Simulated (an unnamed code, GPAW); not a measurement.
## nonane-1,9-dithiol between two Ir chains: relaxation, then transmission at several levels

Aim: the conductance of nonane-1,9-dithiol between two Ir chains after relaxation, and whether geometry, basis or functional moves it most.

Calculated with GPAW 26.7.0 and the unnamed code; unnamed-code plane waves; relaxation of the junction with the lead ends held; PAW set soft_1, in the first sound run; inputs show where later runs differ.

Most raw output is cut from this account.

### Step 1. Starting point

The cell holds 45 atoms: 16 Ir, 2 S, 18 H and 9 C. Its edges and angles: a = 16.554 Å, b = 10.781 Å, c = 47.044 Å, α = 90.0°, β = 90.0°, γ = 90.0°. Regions: left lead, 8 atoms (8 Ir); channel, 29 atoms (2 S, 18 H and 9 C); right lead, 8 atoms (8 Ir). Vacuum lies along a and b. The structure is stacked along c, and the current runs across the ab planes.

### Step 2. Relaxation

Transmission follows bond lengths closely, so the atoms between the held lead ends are relaxed first, from a slightly shaken start that lets symmetry break.

Contents of input.yaml:

```yaml
crystal:
  lattice:
    - [16.5543084158, 0.0, 0.0]
    - [0.0, 10.7806395984, 0.0]
    - [0.0, 0.0, 47.0436721273]
  atoms:
    - { symbol: Ir, position: [0.5, 0.5, 0.0244453706] }
    - { symbol: Ir, position: [0.5, 0.5, 0.0733361118] }
    - { symbol: Ir, position: [0.5, 0.5, 0.122226853] }
    - { symbol: Ir, position: [0.5, 0.5, 0.1711175943] }
    - { symbol: Ir, position: [0.5, 0.5, 0.2200083355] }
    - { symbol: Ir, position: [0.5, 0.5, 0.2688990767] }
    - { symbol: Ir, position: [0.4991702489, 0.4982667299, 0.3178760931] }
    - { symbol: Ir, position: [0.5015293347, 0.4995867629, 0.3668479465] }
[... 33 atom lines left out ...]
    - { symbol: Ir, position: [0.5, 0.5, 0.8288824057] }
    - { symbol: Ir, position: [0.5, 0.5, 0.877773147] }
    - { symbol: Ir, position: [0.5, 0.5, 0.9266638882] }
    - { symbol: Ir, position: [0.5, 0.5, 0.9755546294] }
kpoints:
  mp_grid: { grid: [1, 1, 2] }
hamiltonian:
  xc: pbe
  pseudopotentials: { kind: paw, paw: { folder: soft_1 } }
scf:
  occupations: { method: fermi_dirac, width: 0.1 }
relax:
  f_tol: 0.03
  max_steps: 80
  constraints: [{ sites: [0, 1, 2, 3, 4, 5, 39, 40, 41, 42, 43, 44] }]
```

Command:

```bash
$ dft run input.yaml --threads 4 --pin off --max-ram 8192MiB --backend cpu --events-out ev --progress --plain --runs-dir out
```

Wall time 55 min (4 threads of Arm Neoverse V1, shared host); peak memory 7.5 GiB; 3.6 h of CPU time.

The steps of the relaxation (22 of 39):

```
step  energy less that of the first step (eV)  largest force component (eV/Å)
   1                                   0.0000                          3.2871
   3                                  -1.9584                          0.8055
   5                                  -2.5421                          0.6129
   6                                  -2.7819                          0.4667
   8                                  -3.1656                          0.3155
  10                                  -3.3946                          0.1622
  12                                  -3.4934                          0.1197
  14                                  -3.5608                          0.1361
  15                                  -3.5898                          0.3386
  17                                  -3.6537                          0.1873
  19                                  -3.7037                          0.1439
  21                                  -3.7432                          0.1452
  23                                  -3.7692                          0.3200
  25                                  -3.7889                          0.2291
  26                                  -3.8028                          0.1268
  28                                  -3.8150                          0.1569
  30                                  -3.8259                          0.1938
  32                                  -3.8371                          0.0502
  34                                  -3.8411                          0.1092
  35                                  -3.8436                          0.0329
  37                                  -3.8452                          0.0840
  39                                  -3.8465                          0.0291
```

The atoms that moved most (Å):

```
atom      dx      dy      dz  length
 Ir8   0.857  -2.773  -1.379   3.214
 H14  -2.225  -1.605  -0.310   2.761
 H20  -2.580  -0.702  -0.416   2.706
  S9  -1.305  -1.978  -0.359   2.397
 H15  -0.882  -1.872  -0.296   2.090
 H26  -1.649  -1.235  -0.107   2.063
 H21  -0.963  -1.796   0.168   2.045
 C13  -1.422  -1.279  -0.308   1.937
```

This step gave:

- free energy: -195284.1414 eV
- smearing term TS: 1.492 eV
- symmetry operations: 1

The relaxation lowered the energy of the cell by 3.85 eV.

### Step 3. Plane-wave reference (PBE)

Plane waves give the reference curve, free of the bias of atom-centred orbitals.

This step: unnamed-code plane waves; Landauer transmission by layers, zero bias; PAW set soft_1 (unnamed code).

Contents of input.yaml:

```yaml
crystal:
  lattice:
    - [16.5543084158, 0.0, 0.0]
    - [0.0, 10.7806395984, 0.0]
    - [0.0, 0.0, 47.0436721273]
  atoms:
    - { symbol: Ir, position: [0.5, 0.5, 0.0244453706] }
    - { symbol: Ir, position: [0.5, 0.5, 0.0733361118] }
    - { symbol: Ir, position: [0.5, 0.5, 0.122226853] }
    - { symbol: Ir, position: [0.5, 0.5, 0.1711175943] }
    - { symbol: Ir, position: [0.5, 0.5, 0.2200083355] }
    - { symbol: Ir, position: [0.5, 0.5, 0.2688990767] }
    - { symbol: Ir, position: [0.5752006139, 0.4030101844, 0.3035999081] }
    - { symbol: Ir, position: [0.5533171485, 0.2423544085, 0.3375269744] }
[... 33 atom lines left out ...]
    - { symbol: Ir, position: [0.5, 0.5, 0.8288824057] }
    - { symbol: Ir, position: [0.5, 0.5, 0.877773147] }
    - { symbol: Ir, position: [0.5, 0.5, 0.9266638882] }
    - { symbol: Ir, position: [0.5, 0.5, 0.9755546294] }
kpoints:
  mp_grid: { grid: [1, 1, 2] }
hamiltonian:
  xc: pbe
  pseudopotentials: { kind: paw, paw: { folder: soft_1 } }
scf:
  occupations: { method: fermi_dirac, width: 0.1 }
output:
  transmission:
    leads: [[0, 1]]
    e_range: [-2, 2]
    de: 0.025
    kmesh: [1, 1]
    reduced_basis: true
  write_potential: true
  write_density: true
  volumetric_format: npy
  elf: true
```

Elapsed: 4.1 s, on 4 threads; peak memory 0.57 GiB.

The run ended with an error.

The program's message: “Error: memory limit exceeded: the `scf loop` phase needs 8.18 GiB against the run's memory maximum of 8.00 GiB; largest carriers: eigensolver slots 2.13 GiB, projector tables 1.59 GiB, wavefunctions 1 …”

### Step 4. GPAW, dzp

The script solves lead and junction separately, takes H and S in the orbital basis, and joins semi-infinite leads through their self-energies; the dzp basis is the working standard.

This step: GPAW LCAO, PAW setups; Landauer transmission from Green's functions with principal layers (ASE), zero bias (GPAW 26.7.0).

Contents of run.py:

```python
import json
import numpy as np
from ase import Atoms
from ase.transport.calculators import TransportCalculator
from gpaw import GPAW, FermiDirac
from gpaw.lcao.tools import get_lcao_hamiltonian
from scipy.linalg import eigh

# The junction with lead layers at both ends, along the third cell vector
device = Atoms(
    ['Ir', 'Ir', 'Ir', 'Ir', 'Ir', 'Ir', 'Ir', 'Ir', 'S', 'H', 'H', 'C', 'C', 'H', 'H', 'H', 'H', 'C', 'C', 'H', 'H', 'H', 'H', 'C', 'C', 'H', 'H', 'H', 'H', 'C', 'C', 'H', 'H', 'H', 'H', 'C', 'S', 'Ir', 'Ir', 'Ir', 'Ir', 'Ir', 'Ir', 'Ir', 'Ir'],
    positions=[
        [8.27715, 5.39032, 1.15000],
        [8.27715, 5.39032, 3.45000],
        [8.27715, 5.39032, 5.75000],
        [8.27715, 5.39032, 8.05000],
        [8.27715, 5.39032, 10.35000],
        [8.27715, 5.39032, 12.65000],
        [9.52205, 4.34471, 14.28245],
        [9.15978, 2.61274, 15.87851],
        [9.00156, 4.67845, 16.47228],
        [10.69510, 6.14739, 17.35505],
        [11.19909, 4.44462, 17.55020],
        [10.36836, 5.14750, 17.67622],
        [9.82126, 5.17900, 19.11276],
        [8.97154, 5.87983, 19.15907],
        [9.42480, 4.18700, 19.37906],
        [11.42215, 6.49586, 19.69953],
        [11.66678, 4.82990, 20.20520],
        [10.90228, 5.62075, 20.12354],
        [10.41648, 6.01515, 21.53637],
        [9.59213, 6.74361, 21.44138],
        [9.06623, 4.40183, 22.06814],
        [11.24322, 6.56433, 22.01638],
        [10.74750, 4.09523, 22.49489],
        [9.97097, 4.88033, 22.47579],
        [9.67939, 5.33941, 23.92734],
        [9.10120, 6.27998, 23.89435],
        [9.02287, 4.59818, 24.41029],
        [11.65970, 6.15135, 24.21174],
        [11.43121, 4.57542, 24.95450],
        [10.93824, 5.54889, 24.78809],
        [10.75628, 6.27074, 26.14569],
        [10.12204, 7.16157, 26.00592],
        [9.13506, 5.20160, 27.21027],
        [11.74401, 6.65074, 26.45408],
        [10.75961, 4.49572, 27.43438],
        [10.20169, 5.43558, 27.31276],
        [10.48163, 6.42562, 28.88387],
        [9.26175, 5.91664, 30.59372],
        [9.84948, 5.80842, 32.78275],
        [8.27715, 5.39032, 34.39367],
        [8.27715, 5.39032, 36.69367],
        [8.27715, 5.39032, 38.99367],
        [8.27715, 5.39032, 41.29367],
        [8.27715, 5.39032, 43.59367],
        [8.27715, 5.39032, 45.89367]],
    cell=[[16.55431, 0.0, 0.0], [0.0, 10.78064, 0.0], [0.0, 0.0, 47.04367]],
    pbc=True)

# One principal layer of the lead: the first 5 atoms of the device
lead = Atoms(
    ['Ir', 'Ir', 'Ir', 'Ir', 'Ir'],
    positions=[
        [8.27715, 5.39032, 1.15000],
        [8.27715, 5.39032, 3.45000],
        [8.27715, 5.39032, 5.75000],
        [8.27715, 5.39032, 8.05000],
        [8.27715, 5.39032, 10.35000]],
    cell=[[16.55431, 0.0, 0.0], [0.0, 10.78064, 0.0], [0.0, 0.0, 11.5]],
    pbc=True)

settings = dict(mode='lcao', basis='dzp', xc='PBE', h=0.2,
                occupations=FermiDirac(0.1), maxiter=250,
                mixer=dict(beta=0.1, nmaxold=8, weight=100.0),
                convergence=dict(density=0.0001))
energies = np.arange(-2, 2 + 1e-9, 0.025)
eta = 0.0001
n1, n2 = 1, 1
# k and -k transmit alike, so half of the mesh across the current serves
mesh = [(i, j) for i in range(n1) for j in range(n2) if (i, j) <= (-i % n1, -j % n2)]
weights = np.array([1 if (i, j) == (-i % n1, -j % n2) else 2 for i, j in mesh]) / (n1 * n2)


def ground_state(atoms, size, txt):
    atoms.calc = GPAW(kpts={'size': size, 'gamma': True}, symmetry={'tolerance': 1e-3}, txt=txt, **settings)
    atoms.get_potential_energy()
    return atoms.calc.get_fermi_level()


def blocks(atoms, fermi, points, nz, cells):
    """H - E_F S and S between cell 0 and the cells above it, at each point across the current."""
    kz = np.arange(nz) / nz
    calc = atoms.calc.fixed_density(kpts=[(*k, z) for k in points for z in kz], symmetry='off', txt=None)
    H, S = get_lcao_hamiltonian(calc)
    H = (H - fermi * S).reshape(len(H), len(points), nz, *S.shape[1:])
    S = S.reshape(H.shape[1:])
    phases = [np.exp(-2j * np.pi * kz * R) / nz for R in cells]
    return [(np.einsum('skzij,z->ksij', H, p), np.einsum('kzij,z->kij', S, p)) for p in phases]


def pair(a, b):
    return np.block([[a, b], [b.T.conj(), a]])


def count_channels(h, s, cells, nk=240):
    """Half the number of times that the lead's bands cross each energy, unfolded to its shortest repeat."""
    b = len(h) // cells
    bands = []
    for k in (np.arange(nk + 1) + 0.5) / nk:
        hk, sk = h[:b, :b].copy(), s[:b, :b].copy()
        for R in range(1, cells):
            phase, block = np.exp(2j * np.pi * k * R), slice(R * b, (R + 1) * b)
            hk += h[:b, block] * phase + (h[:b, block] * phase).T.conj()
            sk += s[:b, block] * phase + (s[:b, block] * phase).T.conj()
        w, u = eigh(sk)
        x = u[:, w > 1e-5] / w[w > 1e-5]**0.5  # drop near-dependent combinations
        bands.append(np.r_[eigh(x.T.conj() @ hk @ x, eigvals_only=True), [1e9] * (w <= 1e-5).sum()])
    below = np.array(bands)[:, :, None] < energies
    return (below[1:] != below[:-1]).sum((0, 1)) / 2


fermi_lead = ground_state(lead, (1, 1, 10), 'lead.txt')
fermi_device = ground_state(device, (1, 1, 2), 'device.txt')
T, channels, eigen, tail, misfit, shifts = [], [], [], 0.0, 0.0, []
for first in range(0, len(mesh), 54):
    points = [(i / n1, j / n2) for i, j in mesh[first:first + 54]]
    (H0k, S0k), (H1k, S1k), (H2k, _) = blocks(lead, fermi_lead, points, 5, range(3))
    [(Hk, Sk)] = blocks(device, fermi_device, points, 2, [0])
    tail = max(tail, abs(H2k).max())
    for H0, S0, H1, S1, H, S in zip(H0k, S0k, H1k, S1k, Hk, Sk):
        n = len(S0)
        # Shift the lead onto the potential of the device's first layer
        shift = ((H[:, 0, 0] - H0[:, 0, 0]) / S0[0, 0]).real.mean()
        shifts.append(shift)
        misfit = max(misfit, abs(H[:, :n, :n] - H0 - shift * S0).max())
        Tk, Ck, Ek = [], [], []
        for s in range(len(H)):
            t = s % len(H0)  # a lead without moments serves both spins
            h1, s1 = pair(H0[t] + shift * S0, H1[t] + shift * S1), pair(S0, S1)
            leads = dict(h1=h1, s1=s1, energies=energies, eta=eta, eta1=eta, eta2=eta)
            calc = TransportCalculator(h=H[s], s=S, eigenchannels=3, **leads)
            Tk.append(calc.get_transmission())
            Ek.append(np.sort(calc.eigenchannels_ne, axis=0)[::-1])
            Ck.append(count_channels(h1, s1, 10))
        T.append(Tk)
        channels.append(Ck)
        eigen.append(Ek)
T, channels = np.array(T), np.array(channels)
mean, open_channels = np.einsum('kse,k->se', T, weights), np.einsum('kse,k->se', channels, weights)

print(f'basis functions: device {len(S)}, principal layer {n}')
print(f'Fermi level: lead {fermi_lead:.4f} eV, device {fermi_device:.4f} eV; lead shifted by {np.mean(shifts):.4f} eV')
print(f'largest coupling past the next layer {tail:.2e} eV, largest misfit of the first layer {misfit:.3f} eV')
print('  E-E_F (eV)   ' + 'T (one spin)  channels')
for e, t, c in zip(energies, mean.T, open_channels.T):
    print(f'{e:10.3f}  ', *[f'{x:11.4e}' for x in t], *[f'{x:9.4f}' for x in c])

kT = 8.617333e-5 * 300
fine = np.linspace(energies[0], energies[-1], 4001)
both = np.exp(np.interp(fine, energies, np.log(np.maximum(mean.sum(0) * 2 / len(mean), 1e-30))))
fermi = lambda mu: 1 / (1 + np.exp(np.clip((fine - mu) / kT, -200, 200)))
slope = fermi(0) * (1 - fermi(0)) / kT
G = np.trapezoid(both * slope, fine) / 2
seebeck = -np.trapezoid(both * slope * fine, fine) / (2 * G * 300) * 1e6
print(f'conductance at 300 K: {G:.5g} G0 a cell; thermopower {seebeck:.4g} uV/K')
bias = [0.1, 0.2, 0.5, 1.0, 1.5, 2.0]
current = [38.74 * np.trapezoid(both * (fermi(V / 2) - fermi(-V / 2)), fine) for V in bias]
for V, I in zip(bias, current):
    print(f'current from the zero-bias T(E) at {V} V: {I:.5g} uA')
zero = abs(energies).argmin()
json.dump(dict(energies=energies.tolist(), T=mean.tolist(), channels=open_channels.tolist(), G=G, seebeck=seebeck,
               bias=bias, current=current, tail=tail, misfit=misfit, shift=np.mean(shifts), n_device=len(S), n_lead=n,
               fermi=[fermi_lead, fermi_device], energy=device.get_potential_energy(),
               moments=device.get_magnetic_moments().tolist(), mesh=mesh, weights=weights.tolist(),
               T_k=T[:, :, zero].tolist(), eigen=np.array(eigen[0]).tolist()), open('result.json', 'w'))
```

Command:

```bash
$ OMP_NUM_THREADS=1 OPENBLAS_NUM_THREADS=1 python run.py
```

This step gave:

```
conductance                                    : 1.52e-5 G₀
largest coupling past the next principal layer : 1.48e-6 eV
largest misfit of the first principal layer    : 0.1697 eV
shift that aligns the lead                     : -0.01741 eV
basis functions of the junction                : 665
basis functions of a principal layer           : 135
transmission at the Fermi level (one spin)     : 1.52e-5
```

One spin. Transmission, zone mean against energy, zero at the Fermi level:

```
energy (eV)  transmission, zone mean
     -2.000                   4.8e-5
     -1.800                   2.7e-5
     -1.650                   2.9e-4
     -1.600                   1.3e-5
     -1.400                   2.9e-6
     -1.200                   7.0e-6
     -1.000                   4.8e-5
     -0.875                   9.9e-5
     -0.800                   5.2e-5
     -0.600                   2.8e-5
     -0.400                   1.0e-5
     -0.200                   1.2e-5
      0.000                   1.5e-5
      0.200                   1.3e-5
      0.400                   1.4e-5
      0.600                   2.8e-5
      0.800                   4.3e-5
      0.875                   4.8e-5
      1.000                   3.5e-5
      1.200                   1.5e-5
      1.400                   8.0e-6
      1.600                   5.7e-6
      1.800                   5.2e-6
      2.000                   9.6e-6
```

Not self-consistent under bias; the bias window is split evenly. Current through one cell, from the zero-bias transmission against bias:

```
bias (V)  current through one cell, from the zero-bias transmission (nA)
   0.100                                                           0.117
   0.200                                                           0.230
   0.500                                                           0.535
   1.000                                                            1.04
   1.500                                                            2.10
   2.000                                                            4.22
```

The transmission of the three most open eigenchannels by energy, zero at the Fermi level:

```
energy (eV)  channel 1  channel 2  channel 3
     -2.000     4.7e-5     7.5e-7     5.2e-9
     -1.800     2.7e-5     3.4e-7     1.4e-9
     -1.600     1.3e-5     2.3e-7    7.3e-10
     -1.400     2.5e-6     3.7e-7    7.3e-12
     -1.200     6.7e-6     3.1e-7    9.4e-10
     -1.000     4.8e-5     2.9e-7     1.0e-9
     -0.800     5.0e-5     1.9e-6    7.9e-10
     -0.600     2.8e-5     1.1e-7    8.8e-10
     -0.400     9.9e-6     7.4e-8    8.8e-10
     -0.200     1.2e-5     1.8e-7    7.7e-10
      0.000     1.5e-5     1.8e-7    5.9e-10
      0.200     1.3e-5     1.3e-8    4.1e-11
      0.400     1.4e-5     6.5e-9    3.5e-11
      0.600     2.8e-5     3.8e-9    1.7e-11
      0.800     4.3e-5     1.8e-9    4.0e-12
      1.000     3.5e-5     2.7e-9          0
      1.200     1.5e-5     1.2e-8          0
      1.400     8.0e-6     8.0e-9          0
      1.600     5.7e-6     2.7e-8    2.4e-12
      1.800     5.2e-6     6.2e-8    4.4e-12
      2.000     9.6e-6          0          0
```

Couplings past the next layer reach 1.5e-6 eV, small enough to drop; the matrix elements of the cell's first layer differ from the bulk lead's by up to 0.17 eV. That layer keeps its own values in the calculation, and only beyond it is the lead taken as perfect. The Fermi levels of lead and junction count from different zeros of potential, one for each periodic cell; with both set to zero, the small remaining shift is what aligns them. Without spin-orbit coupling, which is large for these atoms, channel counts and T are those of the scalar-relativistic bands. By hand: G = 1.52e-5 × 77.48 μS = 0.00118 μS, a resistance of 8.5e5 kΩ; at 0.1 V a linear junction would pass 1.2e-4 μA, and the integral over the bias window gives 1.2e-4 μA.

[end of part 1 of 3]

[Logs are printed without paths, hosts, clocks, repeated set-up lines and the standing remarks that a program may print on its own settings, such as how far it seeks lower states.]

[Hosts, paths, dates, database ids (printed as entryN), source tags and the programs' standing remarks are cut or masked in the printed files.]
